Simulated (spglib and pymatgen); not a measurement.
Simulated powder pattern, Cu Kα1, λ = 1.54056 Å (kinematic, ideal powder, no thermal factors, no anomalous dispersion; the 14 strongest lines at most, above 1 %, up to 2θ = 90°):

| 2θ (°) | I/Imax (%) |
|---|---|
| 11.83 | 18 |
| 25.15 | 100 |
| 32.70 | 57 |
| 38.80 | 40 |
| 42.67 | 22 |
| 46.80 | 18 |
| 51.63 | 16 |
| 59.03 | 8.4 |
| 62.36 | 15 |
| 63.93 | 16 |
| 66.41 | 14 |
| 66.71 | 7.3 |
| 70.25 | 6.9 |
| 72.91 | 8.9 |

Which structure gives this pattern?
(A) Li5SbO5, C2/m (No. 12), a = 9.6506 Å, b = 4.0034 Å, c = 5.7823 Å, α = γ = 90.00°, β = 108.91°
(B) Li3CeSb2, P-3m1 (No. 164), a = b = 4.6146 Å, c = 7.4141 Å, α = β = 90.00°, γ = 120.00°
(C) Li3LaSb2, P-3m1 (No. 164), a = b = 4.6379 Å, c = 7.4738 Å, α = β = 90.00°, γ = 120.00°
(D) LaSbTe, P4/nmm, origin choice 1 (No. 129), a = b = 4.4099 Å, c = 9.7400 Å, α = β = γ = 90.00°

C, Li3LaSb2, P-3m1 (No. 164), a = b = 4.6379 Å, c = 7.4738 Å, α = β = 90.00°, γ = 120.00°

Other candidates: LaSbTe, DFT-relaxed, Materials Project mp-1018747; Li3CeSb2, DFT-relaxed, Materials Project mp-1018761; Li5SbO5, DFT-relaxed, Materials Project mp-29364.

The structure is the DFT-relaxed one (GGA, GGA+U or r2SCAN) of Materials Project entry mp-8405. Worked out with spglib and pymatgen to 0.01 Å.
